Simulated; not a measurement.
Input for the program: R-RI-MP2/cc-pVQZ on C4H6 (SMILES C1C2CC12). Files ending in .json are basis or fitting sets from the Basis Set Exchange.

Input for the program:
```yaml
crystal:
  periodic: [false, false, false]
  atoms:
    - {symbol: C, position_ang: [1.12657272, 0.29305519, -0.16064850]}
    - {symbol: C, position_ang: [-0.04800234, -0.50120953, -0.63344622]}
    - {symbol: C, position_ang: [-1.13539745, 0.30285182, 0.00301333]}
    - {symbol: C, position_ang: [0.05722276, -0.12083495, 0.79811168]}
    - {symbol: H, position_ang: [2.07603286, -0.22688590, -0.09237663]}
    - {symbol: H, position_ang: [1.20900290, 1.34142276, -0.44531023]}
    - {symbol: H, position_ang: [-0.08440646, -1.48065646, -1.07804236]}
    - {symbol: H, position_ang: [-1.24890562, 1.35208532, -0.26740546]}
    - {symbol: H, position_ang: [-2.06958918, -0.20894439, 0.20752421]}
    - {symbol: H, position_ang: [0.11746982, -0.75088388, 1.66858018]}
basis:
  gaussian:
    orbitals: cc-pVQZ
    fitting: {mean_field: def2-universal-JKFIT, correlation: cc-pVQZ-RIFIT.json}
magnetization: {spin_polarized: false}
correlation: {method: mp2, electrons: outside_noble_gas}
scf: {lower_state_search: off}
```

Program output:

```
WARN dft: RAYON_NUM_THREADS=2 ignored (pool sized by the plan → 2); use --threads N
Functional definition: HF
these checks for a lower state are left out or cut short: stability, starts, cluster_reference, orbital_swaps, neighbouring_geometries, increment
integrals: 0.56 GiB planned
408 factors; integrals over basis functions are off by at most 3.6e0 eV
mean field: 0.88 GiB planned
mean field evaluation 1: about -4212.7333 eV, gradient 3.5e1 eV
mean field evaluation 2: about -4215.3201 eV, gradient 1.7e1 eV
mean field evaluation 4: about -4215.9887 eV, gradient 4.5e-1 eV
mean field -4215.98971322 eV, -154.9347642604 hartree, gradient 2.3e-6 eV, S^2 0.000000; 0 other end points of the search recorded, 0 dependent functions left out
4 core orbitals not correlated
858 factors; their error is unknown
reference -4215.98971322 eV, -154.9347642604 hartree; 11, 11 occupied and 385, 385 virtual orbitals, 858 factors
second order -19.30060262 eV of doubles, -0.00000000 eV of singles
Total energy: -4235.29031584 eV, -155.6440483242 hartree
Checks for a lower state left out: stability, starts, cluster_reference, orbital_swaps, neighbouring_geometries, increment
```

The calculation finished and met its thresholds.

Cost: around 6 core-seconds (rough).
